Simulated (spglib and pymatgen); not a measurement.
## KCr$_{5}$Te$_{8}$ in C2/m

```cif
data_Cr10K2Te16
_chemical_formula_sum 'K2 Cr10 Te16'
_space_group_name_H-M_alt 'C2/m'
_space_group_IT_number 12
_space_group_name_Hall '-C 2y'
_cell_length_a 20.48694
_cell_length_b 4.03282
_cell_length_c 9.61556
_cell_angle_alpha 90.000
_cell_angle_beta 104.609
_cell_angle_gamma 90.000
loop_
_atom_site_label
_atom_site_type_symbol
_atom_site_symmetry_multiplicity
_atom_site_Wyckoff_symbol
_atom_site_fract_x
_atom_site_fract_y
_atom_site_fract_z
_atom_site_occupancy
K1 K 2 d 0.00000 0.50000 0.50000 1
Cr1 Cr 2 a 0.00000 0.00000 0.00000 1
Cr2 Cr 4 i 0.34084 0.00000 0.01346 1
Cr3 Cr 4 i 0.29574 0.00000 0.66864 1
Te1 Te 4 i 0.07252 0.50000 0.16280 1
Te2 Te 4 i 0.08812 0.00000 0.82998 1
Te3 Te 4 i 0.17040 0.00000 0.49088 1
Te4 Te 4 i 0.23974 0.00000 0.15799 1
```

Problem. Do the factor-group analysis of the Γ-point phonons.

Solution. Point group 2/m, 14 atoms in the primitive cell, 42 modes. Γ = 12Ag + 6Bg + 8Au + 16Bu. Acoustic: Au + 2Bu. IR active: 7Au + 14Bu. Raman active: 12Ag + 6Bg. Silent: none. (Labels as in phonopy's character tables, standard setting.)

The structure is the DFT-relaxed one (GGA, GGA+U or r2SCAN) of Materials Project entry mp-1103869. By spglib and pymatgen, symprec 0.01 Å.
